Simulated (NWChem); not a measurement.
```csv
,SMILES,formula,geometry optimised at
A,[F][Cr](=[NH])([Cl])=[NH],CrN2H2ClF,PBE0/def2-SVP
B,NB(C=C)C,C3H8BN,PBE-D3(BJ)/def2-SVP
C,[F][Be][O][SiH3],BeSiH3OF,PBE-D3(BJ)/def2-SVP
D,[SiH3][GeH]([Cl])[Cl],GeSiH4Cl2,PBE-D3(BJ)/def2-SVP
```

Rank by dipole moment, lowest first, as NWChem gives it at B3LYP/6-31G*. Flexible species stand in one conformer each, which need not be the lowest.

C (1.13 D), B (1.40 D), D (2.95 D), A (4.66 D)
